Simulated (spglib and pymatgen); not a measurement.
The cell below is in an arbitrary setting: basis, origin, orientation and order of atoms are not standard.

```yaml
crystal:
  lattice:
    - [-1.09700, 2.79104, 8.09610]
    - [7.78874, 1.81319, -5.06208]
    - [-6.00459, 1.49341, 6.02120]
  atoms:
    - { symbol: Fe, position: [0.19952, 0.93710, 0.04092] }
    - { symbol: Ni, position: [0.69952, 0.43710, 0.54092] }
    - { symbol: Pt, position: [0.95077, 0.68585, 0.78967] }
    - { symbol: Pt, position: [0.69952, 0.93710, 0.54092] }
    - { symbol: Pt, position: [0.94827, 0.18835, 0.79217] }
    - { symbol: Pt, position: [0.44827, 0.18835, 0.29217] }
    - { symbol: Pt, position: [0.19952, 0.43710, 0.04092] }
    - { symbol: Pt, position: [0.45077, 0.68585, 0.28967] }
```

Task: Reduce this cell to its standard setting and name the space group.

Result: Tetragonal, point group 4/mmm, Pearson symbol tP8; the primitive cell holds 8 atoms. Sites, in one of the equivalent choices of origin:

Space group P4/mmm (No. 123); a = 3.878 Å, b = 3.878 Å, c = 7.714 Å, α = 90.00°, β = 90.00°, γ = 90.00°

| atom | site | symmetry | x | y | z |
|---|---|---|---|---|---|
| Fe | 1a | 4/mmm | 0.0000 | 0.0000 | 0.0000 |
| Ni | 1b | 4/mmm | 0.0000 | 0.0000 | 0.5000 |
| Pt | 1c | 4/mmm | 0.5000 | 0.5000 | 0.0000 |
| Pt | 1d | 4/mmm | 0.5000 | 0.5000 | 0.5000 |
| Pt | 4i | 2mm. | 0.0000 | 0.5000 | 0.2487 |

Structure: Materials Project mp-1224947, relaxed with DFT. (spglib and pymatgen; tolerance 0.01 Å.)
